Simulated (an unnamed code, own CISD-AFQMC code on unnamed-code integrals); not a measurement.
H3AlSi, SMILES `[AlH2][SiH]` (triplet; the order of the spin states depends on the level) (charge 0, multiplicity 3). This triplet lies 0.19 eV above the relaxed singlet at the level composite: frozen-core CCSD(T) with HF/cc-pVQZ and the correlation energy extrapolated as X^-3 from cc-pVTZ and cc-pVQZ, plus CCSDT(Q) minus CCSD(T) in cc-pVDZ // PBE0-D3(BJ)/def2-TZVP (unnamed code); other levels give the other order.

Cartesian coordinates (Å):
```xyz
5

Al    -0.8596     0.0080    -0.0159
Si     1.4320    -0.5967    -0.3039
H     -1.9548    -0.9761    -0.5949
H     -1.2185     1.3569     0.7384
H      2.6009     0.2079     0.1763
```
Charge 0, spin multiplicity 3.

Frozen-core energies in cc-pVDZ from the unnamed code at a geometry from PBE0-D3(BJ)/def2-TZVP; the HF reference has <S^2> = 2.02 and the T1 diagnostic is 0.020.

| level | energy (Ha) |
|---|---|
| HF | -532.52633 |
| MP2 | -532.65800 |
| CCSD | -532.69621 |

**Question.** Estimate the energies of CCSD(T), CCSDT, phaseless AFQMC, CISD trial (own CISD-AFQMC code on the unnamed code integrals; ±0.11 mHa) and CCSDT(Q), and give each level's difference from CCSDT(Q).

**Answer.** 
```tsv
level	energy (Ha)	difference from CCSDT(Q) (mHa)
MP2	-532.65800	43.76
CCSD	-532.69621	5.55
CCSD(T)	-532.70035	1.40
CCSDT	-532.70157	0.19
phaseless AFQMC, CISD trial (own CISD-AFQMC code on the unnamed code integrals; ±0.11 mHa)	-532.70164	0.12
CCSDT(Q)	-532.70176	0.00
```
